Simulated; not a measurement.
Species: BeF (charge 0, doublet). SMILES: [Be][F]
Geometry: optimised at B3LYP-D3(BJ)/def2-TZVP.

Computed values are from the program. Valence correlation only, unless marked. UHF or UKS for open shells. No spin-orbit coupling. Non-relativistic. Basis-set limits of correlation are two-point, X^-3; Hartree-Fock from the larger set.

Problem. What is the total energy at CCSD(T)/CBS(def2-TZVPPD,def2-QZVPPD)?

Solution. -114.5016 Eh.

Problem. What is the T1 diagnostic at CCSD/def2-QZVPPD?

Solution. 0.014.

Problem. What is the dipole moment at CCSD(T)/def2-SVPD?

Solution. 1.22 D.

Problem. What is the atomisation energy De at CCSD(T)/CBS(def2-TZVPPD,def2-QZVPPD)?

Solution. 135.7 kcal/mol.

Problem. What is the vertical ionisation energy (to the singlet) at CCSD(T)/CBS(def2-TZVPPD,def2-QZVPPD)?

Solution. 9.05 eV.
